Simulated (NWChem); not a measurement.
```csv
,SMILES,formula,geometry optimised at
A,C[S][AlH2],CH5AlS,PBE0/def2-SVP
B,[PH3]->[AuH],AuPH4,PBE0/def2-SVP
C,[OH][Ge][SH],"GeH2SO, singlet",PBE0/def2-SVP
D,F/C=C\[Si@H](F)Cl,C2H3ClF2Si,PBE0/def2-SVP
```

Q: Rank by dipole moment, lowest first, as NWChem gives it at BP86/def2-SVP; def2 core potentials past Kr. Flexible species stand in one conformer each, which need not be the lowest.

A: C (0.76 D), A (1.47 D), D (2.38 D), B (4.90 D)
